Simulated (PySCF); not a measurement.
C2H5S, SMILES C([CH2])S, multiplicity 2.

Coordinates come from a B3LYP-D3(BJ)/def2-TZVP optimisation. The isomer is the one that the SMILES or the coordinates give; other isomers of the formula were not compared. Other conformers were not sampled.

All values below come from PySCF with B3LYP-D3(BJ)/def2-TZVP.

Frequencies are harmonic and unscaled.

| mode | ν (cm⁻¹) | IR (km/mol) | moving atoms (share of kinetic energy) |
|---|---|---|---|
| 1 | 210 | 7.2 | H 98 % |
| 2 | 258 | 7.0 | H 86 %, C 11 % |
| 3 | 295 | 11.1 | C 42 %, H 34 %, S 24 % |
| 4 | 553 | 1.3 | C 53 %, S 27 %, H 20 % |
| 5 | 632 | 66.0 | H 54 %, C 43 % |
| 6 | 739 | 0.6 | H 92 %, C 8 % |
| 7 | 865 | 2.7 | H 91 % |
| 8 | 1077 | 5.7 | C 59 %, H 40 % |
| 9 | 1090 | 4.1 | H 57 %, C 41 % |
| 10 | 1231 | 4.3 | H 88 %, C 11 % |
| 11 | 1265 | 0.9 | H 84 %, C 16 % |
| 12 | 1463 | 3.9 | H 90 %, C 10 % |
| 13 | 1488 | 0.7 | H 85 %, C 15 % |
| 14 | 2672 | 3.2 | H 97 % |
| 15 | 3064 | 12.5 | H 95 % |
| 16 | 3120 | 5.6 | H 90 %, C 10 % |
| 17 | 3149 | 6.8 | H 96 % |
| 18 | 3251 | 6.5 | H 89 %, C 11 % |
